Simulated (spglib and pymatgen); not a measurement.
**Er6Al7Cu16: a form to analyse**

An unreduced description of a crystal follows.

```
Er6Al7Cu16
1.0
    2.92300     7.77610     2.40252
   -8.46117    -1.22667    -1.29911
   -4.57478    -4.80317     5.54840
Al Cu Er
7 16 6
Direct
  0.80828   0.52379   0.13338
  0.30828   0.02379   0.13338
  0.30828   0.52379   0.63338
  0.30828   0.52379   0.13338
  0.80828   0.02379   0.13338
  0.30828   0.02379   0.63338
  0.80828   0.52379   0.63338
  0.98091   0.54168   0.46075
  0.98091   0.85116   0.46075
  0.32617   0.19642   0.80601
  0.63565   0.19642   0.11549
  0.98091   0.85116   0.15127
  0.63565   0.50590   0.80601
  0.18613   0.15734   0.25553
  0.63565   0.19642   0.80601
  0.43043   0.40164   0.49983
  0.18613   0.64594   0.25553
  0.29039   0.85116   0.46075
  0.43043   0.40164   0.01123
  0.18613   0.64594   0.76693
  0.43043   0.89024   0.01123
  0.67473   0.64594   0.25553
  0.94183   0.40164   0.01123
  0.02092   0.23643   0.84602
  0.59564   0.23643   0.42074
  0.02092   0.23643   0.42074
  0.02092   0.81115   0.84602
  0.59564   0.81115   0.42074
  0.59564   0.81115   0.84602
```

### Question
Reduce this cell to its standard setting and name the space group.

### Answer
Cubic, point group m-3m, Pearson symbol cF116; the primitive cell holds 29 atoms. Sites, in one of the equivalent choices of origin:

Space group Fm-3m (No. 225); a = b = c = 12.230 Å, α = β = γ = 90.00°

| atom | site | symmetry | x | y | z |
|---|---|---|---|---|---|
| Er | 24e | 4m.m | 0.0000 | 0.0000 | 0.2874 |
| Al | 4a | m-3m | 0.0000 | 0.0000 | 0.0000 |
| Al | 24d | m.mm | 0.0000 | 0.2500 | 0.2500 |
| Cu | 32f | .3m | 0.1221 | 0.1221 | 0.1221 |
| Cu | 32f | .3m | 0.3274 | 0.3274 | 0.3274 |

Coordinates from mp-1193693 of the Materials Project (computed, not measured). (spglib and pymatgen; tolerance 0.01 Å.)
